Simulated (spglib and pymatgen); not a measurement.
Space group P4/mmm (No. 123); a = 3.915 Å, b = 3.915 Å, c = 11.763 Å, α = 90.00°, β = 90.00°, γ = 90.00°

```tsv
atom	site	symmetry	x	y	z
La	1a	4/mmm	0.0000	0.0000	0.0000
Ta	2h	4mm	0.5000	0.5000	0.1907
Cu	1d	4/mmm	0.5000	0.5000	0.5000
Cl	1b	4/mmm	0.0000	0.0000	0.5000
O	4i	2mm.	0.0000	0.5000	0.1543
O	2h	4mm	0.5000	0.5000	0.3437
O	1c	4/mmm	0.5000	0.5000	0.0000
```

**Question.** Which reflections appear in the electron diffraction pattern down [210]?

**Answer.** one of each Friedel pair, out to 0.66 1/Å (kinematic intensities, thin crystal, no double diffraction; above 0.5 % of the strongest):

```json
[
 {"hkl": "001", "g (1/Å)": "0.085", "d (Å)": "11.763", "I (%)": "58"},
 {"hkl": "002", "g (1/Å)": "0.170", "d (Å)": "5.881", "I (%)": "2.9"},
 {"hkl": "003", "g (1/Å)": "0.255", "d (Å)": "3.921", "I (%)": "39"},
 {"hkl": "004", "g (1/Å)": "0.340", "d (Å)": "2.941", "I (%)": "19"},
 {"hkl": "005", "g (1/Å)": "0.425", "d (Å)": "2.353", "I (%)": "33"},
 {"hkl": "006", "g (1/Å)": "0.510", "d (Å)": "1.960", "I (%)": "100"},
 {"hkl": "1 -2 0", "g (1/Å)": "0.571", "d (Å)": "1.751", "I (%)": "12"},
 {"hkl": "1 -2 1", "g (1/Å)": "0.577", "d (Å)": "1.732", "I (%)": "0.5"},
 {"hkl": "1 -2 -1", "g (1/Å)": "0.577", "d (Å)": "1.732", "I (%)": "0.5"},
 {"hkl": "1 -2 2", "g (1/Å)": "0.596", "d (Å)": "1.678", "I (%)": "20"},
 {"hkl": "1 -2 -2", "g (1/Å)": "0.596", "d (Å)": "1.678", "I (%)": "20"},
 {"hkl": "1 -2 3", "g (1/Å)": "0.625", "d (Å)": "1.599", "I (%)": "17"},
 {"hkl": "1 -2 -3", "g (1/Å)": "0.625", "d (Å)": "1.599", "I (%)": "17"},
 {"hkl": "1 -2 4", "g (1/Å)": "0.665", "d (Å)": "1.504", "I (%)": "1.8"},
 {"hkl": "1 -2 -4", "g (1/Å)": "0.665", "d (Å)": "1.504", "I (%)": "1.8"}
]
```

The structure is the DFT-relaxed one (GGA, GGA+U or r2SCAN) of Materials Project entry mp-1102721. (spglib and pymatgen; tolerance 0.01 Å.)
